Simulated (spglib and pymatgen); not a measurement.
Space group Immm (No. 71); a = 5.396 Å, b = 7.090 Å, c = 12.039 Å, α = 90.00°, β = 90.00°, γ = 90.00°

| atom | site | symmetry | x | y | z |
|---|---|---|---|---|---|
| Cs | 4j | mm2 | 0.0000 | 0.5000 | 0.1712 |
| Fe | 4e | 2mm | 0.2498 | 0.0000 | 0.0000 |
| S | 4h | m2m | 0.5000 | 0.2448 | 0.0000 |
| S | 4i | mm2 | 0.0000 | 0.0000 | 0.1455 |

What layers does a cut along (110) meet, and what is the surface unit cell?

Surface mesh 7.489 Å × 7.489 Å, angle 107.0°, area 53.64 Å². The stacking repeats (up to a lateral shift) every 4.294 Å. Layers (atoms within 0.1 Å grouped), per mesh:

```tsv
layer	height (Å)	atoms	gap to next (Å)
1	0.01	Fe S	1.06
2	1.07	Cs2	1.06
3	2.14	S Fe	1.08
4	3.22	S2	1.08
```

Structure: Materials Project mp-505632, relaxed with DFT. Worked out with spglib and pymatgen to 0.01 Å.
